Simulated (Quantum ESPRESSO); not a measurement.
Quantum ESPRESSO run on the (100) slab of AgCl (cut from a parent of space group no. 225; 4 atoms in the cell): self-consistent single point.

Method of the run: PBE, PseudoDojo standard norm-conserving (PBE) pseudopotentials (plane waves; Quantum ESPRESSO).

```
CELL_PARAMETERS angstrom
      3.90482     0.00000     0.00000
     -3.90482     3.90482     0.00000
      0.00000     0.00000    16.76120
ATOMIC_POSITIONS crystal
  Ag 0.00000 0.00000 0.58237
  Ag 0.00000 0.50000 0.41763
  Cl 0.00000 0.00000 0.41763
  Cl 0.00000 0.50000 0.58237
```

Reference input (self-consistent single point, DFT, PBE, plane waves, PseudoDojo standard norm-conserving (PBE) pseudopotentials): ecutwfc = 85 Ry; occupations = smearing; smearing = fermi-dirac; degauss = 0.00147 Ry; mixing_mode = local-TF; potentials = {Ag: Ag.upf, Cl: Cl.upf}; K_POINTS = automatic 4 4 1 0 0 0; conv_thr = 1e-10 Ry; mixing_beta = 0.4. This run's input differs from it in these lines:

```diff
@@ -31,3 +31,3 @@
 K_POINTS {automatic}
-4 4 1  0 0 0
+7 7 1  0 0 0
 CELL_PARAMETERS {angstrom}
```

Output, abridged:

```
     Self-consistent Calculation

     iteration #  1     ecut=    85.00 Ry     beta= 0.40

     Threshold (ethr) on eigenvalues was too large:
     Diagonalizing with lowered threshold

     total energy              =    -685.79260853 Ry
     estimated scf accuracy    <       0.10840352 Ry

     iteration #  2     ecut=    85.00 Ry     beta= 0.40

     total energy              =    -685.76890391 Ry
     estimated scf accuracy    <       0.05206863 Ry

     iteration #  3     ecut=    85.00 Ry     beta= 0.40

     total energy              =    -685.77860823 Ry
     estimated scf accuracy    <       0.00242273 Ry

   [... 10 blocks of this kind left out ...]

     iteration # 14     ecut=    85.00 Ry     beta= 0.40

     total energy              =    -685.77858618 Ry
     estimated scf accuracy    <          1.5E-09 Ry

     iteration # 15     ecut=    85.00 Ry     beta= 0.40
     End of self-consistent calculation

     the Fermi energy is    -0.2456 ev

!    total energy              =    -685.77858618 Ry
     estimated scf accuracy    <          1.5E-11 Ry
     smearing contrib. (-TS)   =      -0.00000000 Ry
     internal energy E=F+TS    =    -685.77858618 Ry

     convergence has been achieved in  15 iterations

     Forces acting on atoms (cartesian axes, Ry/au):

     atom    1 type  1   force =     0.00000000    0.00000000   -0.00283151
     atom    2 type  1   force =     0.00000000    0.00000000    0.00283151
     atom    3 type  2   force =     0.00000000    0.00000000   -0.01119219
     atom    4 type  2   force =     0.00000000    0.00000000    0.01119219

     Total force =     0.016327     Total SCF correction =     0.000012

          total   stress  (Ry/bohr**3)                   (kbar)     P=       -2.42
  -0.00003712   0.00000000   0.00000000           -5.46        0.00        0.00
   0.00000000  -0.00003712  -0.00000000            0.00       -5.46       -0.00
   0.00000000  -0.00000000   0.00002480            0.00       -0.00        3.65

   JOB DONE.
```

The run converged in 15 iterations. Against the reference run the free energy falls by 3.1 meV/atom, the largest force hardly changes (0.281 to 0.288 eV/Å) and the gap on the mesh goes from 1.209 to 1.272 eV.

The starting cell has typed, rounded lattice constants, without a prior relaxation at this level. The slab is cut from that crystal, and its faces are unrelaxed. Its lattice was rescaled by up to half a per cent. Spin polarisation is off, though cut faces can carry moments; a gap of a slab can lie between surface states. Another mesh or the band path of this cell gives a smaller gap, so this value is not converged in the mesh.

Cost on one core of a shared machine: roughly 2 min.
